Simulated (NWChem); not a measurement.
# CH3CaFN2

```xyz
8

Ca     0.2253    -0.8320     0.0000
F      0.0360    -2.8042     0.0000
C      0.3223     1.8365     0.0000
N      0.3004     1.1806    -1.1504
N      0.3004     1.1806     1.1504
H      0.3591     2.9455     0.0000
H      0.3213     1.7920    -1.9583
H      0.3213     1.7920     1.9583
```
Atoms are numbered in this order, from 1.

Program: NWChem. All runs use the structure optimised with PBE0/def2-SVP. Level: PBE0/def2-SVPD; rows give the wavelength of the field.

For field static:

```yaml
isotropic polarisability (bohr³): 50.9
anisotropy (bohr³): 23.2
```

**Question.** Estimate the same quantities for field 589 nm.

**Answer.** 
* **isotropic polarisability (bohr³)**: 52.9
* **anisotropy (bohr³)**: 24.5
